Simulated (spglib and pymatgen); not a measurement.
## La$_{2}$Al$_{7}$Cu: one structure

Space group P4mm (No. 99); a = b = 4.322 Å, c = 10.880 Å, α = β = γ = 90.00°

```
atom  site  symmetry       x       y       z
----  ----  --------  ------  ------  ------
La      1a       4mm  0.0000  0.0000  0.9992
La      1b       4mm  0.5000  0.5000  0.4954
Al      2c      2mm.  0.0000  0.5000  0.2371
Al      2c      2mm.  0.0000  0.5000  0.7546
Al      1a       4mm  0.0000  0.0000  0.6151
Al      1a       4mm  0.0000  0.0000  0.3807
Al      1b       4mm  0.5000  0.5000  0.9019
Cu      1b       4mm  0.5000  0.5000  0.1244
```

**Question.** List the spots of the zero-order Laue zone for the beam along [110].

**Answer.** one of each Friedel pair, out to 0.65 1/Å (kinematic intensities, thin crystal, no double diffraction; above 0.5 % of the strongest):

```tsv
hkl	g (1/Å)	d (Å)	I (%)
002	0.184	5.440	15
003	0.276	3.627	0.5
1 -1 0	0.327	3.056	46
004	0.368	2.720	33
1 -1 2	0.375	2.665	100
1 -1 -2	0.375	2.665	100
005	0.460	2.176	0.8
1 -1 4	0.492	2.032	1.5
1 -1 -4	0.492	2.032	1.5
006	0.551	1.813	1.3
1 -1 5	0.564	1.773	1.0
1 -1 -5	0.564	1.773	1.0
1 -1 6	0.641	1.559	21
1 -1 -6	0.641	1.559	21
2 -2 0	0.654	1.528	55
```

Coordinates from mp-1223239 of the Materials Project (computed, not measured). (spglib and pymatgen; tolerance 0.01 Å.)
